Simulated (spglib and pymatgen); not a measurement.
Space group Amm2 (No. 38); a = 8.079 Å, b = 5.066 Å, c = 8.563 Å, α = β = γ = 90.00°

```csv
atom,site,symmetry,x,y,z
Al,4c,.m.,0.2369,0.0000,0.9941
Al,4e,m..,0.5000,0.2580,0.0937
Nb,4c,.m.,0.3121,0.0000,0.3360
Nb,4c,.m.,0.1827,0.0000,0.6621
Cu,2b,mm2,0.5000,0.5000,0.3385
Cu,4d,m..,0.0000,0.2398,0.4101
Cu,2a,mm2,0.0000,0.0000,0.1695
```

List the strongest reflections for Cu Kα radiation (λ = 1.54184 Å).

Simulated powder pattern, Cu Kα, λ = 1.54184 Å (kinematic, ideal powder, no thermal factors, no anomalous dispersion; the 30 strongest lines at most, above 1 %, up to 2θ = 90°):

```tsv
2θ (°)	d (Å)	I/Imax (%)	hkl
10.95	8.079	24	(100)
20.37	4.360	10	(011)
20.75	4.282	13	(002)
23.52	3.783	7.7	(102)
30.16	2.963	23	(211)
30.42	2.938	6.0	(202)
35.44	2.533	26	(020)
36.12	2.487	30	(013)
39.32	2.291	100	(311)
39.53	2.280	36	(302)
41.42	2.180	18	(022)
42.10	2.146	30	(220)
42.21	2.141	15	(004)
42.70	2.118	86	(213)
42.97	2.105	77	(122)
43.74	2.069	30	(104)
44.88	2.020	12	(400)
66.23	1.411	18	(331)
66.95	1.398	11	(324)
67.39	1.390	20	(315)
68.62	1.368	20	(233)
69.86	1.346	7.4	(600)
69.90	1.346	6.2	(206)
72.86	1.298	28	(522)
73.42	1.290	12	(504)
74.98	1.267	11	(040)
76.63	1.243	20	(026)
84.59	1.146	6.2	(622)
88.26	1.107	7.0	(342)
89.19	1.098	10	(335)
```

Coordinates from mp-1220484 of the Materials Project (computed, not measured). (spglib and pymatgen; tolerance 0.01 Å.)
